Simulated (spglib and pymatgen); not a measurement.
## Ca(CuGe)2 structure problem

Given:

```yaml
crystal:
  lattice:
    - [-2.05892, 2.05892, 5.07970]
    - [2.05892, -2.05892, 5.07970]
    - [2.05892, 2.05892, -5.07970]
  atoms:
    - { symbol: Ca, position: [0.00000, 0.00000, 0.00000] }
    - { symbol: Cu, position: [0.25000, 0.75000, 0.50000] }
    - { symbol: Cu, position: [0.75000, 0.25000, 0.50000] }
    - { symbol: Ge, position: [0.37740, 0.37740, 0.00000] }
    - { symbol: Ge, position: [0.62260, 0.62260, 0.00000] }
```

Problem. Reduce this cell to its standard setting and name the space group.

Solution. Tetragonal, point group 4/mmm, Pearson symbol tI10; the primitive cell holds 5 atoms. Sites, in one of the equivalent choices of origin:

Space group I4/mmm (No. 139); a = 4.1178 Å, b = 4.1178 Å, c = 10.1594 Å, α = 90.00°, β = 90.00°, γ = 90.00°

```json
[
 {"atom": "Ca", "site": "2a", "symmetry": "4/mmm", "x": "0.0000", "y": "0.0000", "z": "0.0000"},
 {"atom": "Cu", "site": "4d", "symmetry": "-4m2", "x": "0.0000", "y": "0.5000", "z": "0.2500"},
 {"atom": "Ge", "site": "4e", "symmetry": "4mm", "x": "0.0000", "y": "0.0000", "z": "0.3774"}
]
```

The structure is the DFT-relaxed one (GGA, GGA+U or r2SCAN) of Materials Project entry mp-4441. Analysis: spglib and pymatgen, 0.01 Å.
